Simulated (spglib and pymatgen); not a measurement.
Ce2SeS in P4/mmm

Space group P4/mmm (No. 123); a = b = 4.120 Å, c = 5.827 Å, α = β = γ = 90.00°

| atom | site | symmetry | x | y | z |
|---|---|---|---|---|---|
| Ce | 1a | 4/mmm | 0.0000 | 0.0000 | 0.0000 |
| Ce | 1d | 4/mmm | 0.5000 | 0.5000 | 0.5000 |
| Se | 1c | 4/mmm | 0.5000 | 0.5000 | 0.0000 |
| S | 1b | 4/mmm | 0.0000 | 0.0000 | 0.5000 |

Task: Describe the stacking of atomic layers parallel to (100) and the surface mesh of an ideal cut.

Result: Surface mesh 4.120 Å × 5.827 Å, angle 90.0°, area 24.01 Å². The stacking repeats (up to a lateral shift) every 4.120 Å. Layers (atoms within 0.1 Å grouped), per mesh:

| layer | height (Å) | atoms | gap to next (Å) |
|---|---|---|---|
| 1 | 0.00 | Ce Se | 2.06 |
| 2 | 2.06 | Ce S | 2.06 |

Coordinates from mp-1226737 of the Materials Project (computed, not measured). By spglib and pymatgen, symprec 0.01 Å.
